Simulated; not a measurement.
Si, cell Si64, brought to this temperature after a much hotter stage [in the run: it was liquid; mean temperature 2360 K (target 2360 K); density 2.36 g/cm³; one k-point, which a denser mesh shifts by 0.1 GPa in pressure and 0.09 eV/Å in forces].  Bonds are counted up to Si-Si 3.38 Å.

**Question.** What distribution of Si-Si-Si angles does the program with PBE give?

**Answer.** mean 98°, standard deviation 33°.
```csv
angle (°),p (1/°)
1.5,0.0000
4.5,0.0000
7.5,0.0000
10.5,0.0000
13.5,0.0000
16.5,0.0000
19.5,0.0000
22.5,0.0000
25.5,0.0000
28.5,0.0000
31.5,0.0000
34.5,0.0000
37.5,0.0002
40.5,0.0016
43.5,0.0048
46.5,0.0077
49.5,0.0098
52.5,0.0106
55.5,0.0103
58.5,0.0097
61.5,0.0095
64.5,0.0091
67.5,0.0086
70.5,0.0089
73.5,0.0091
76.5,0.0092
79.5,0.0094
82.5,0.0096
85.5,0.0098
88.5,0.0098
91.5,0.0100
94.5,0.0101
97.5,0.0101
100.5,0.0098
103.5,0.0097
106.5,0.0095
109.5,0.0092
112.5,0.0089
115.5,0.0087
118.5,0.0084
121.5,0.0084
124.5,0.0079
127.5,0.0074
130.5,0.0069
133.5,0.0068
136.5,0.0065
139.5,0.0060
142.5,0.0058
145.5,0.0057
148.5,0.0051
151.5,0.0045
154.5,0.0041
157.5,0.0037
160.5,0.0032
163.5,0.0027
166.5,0.0022
169.5,0.0018
172.5,0.0013
175.5,0.0008
178.5,0.0003
```
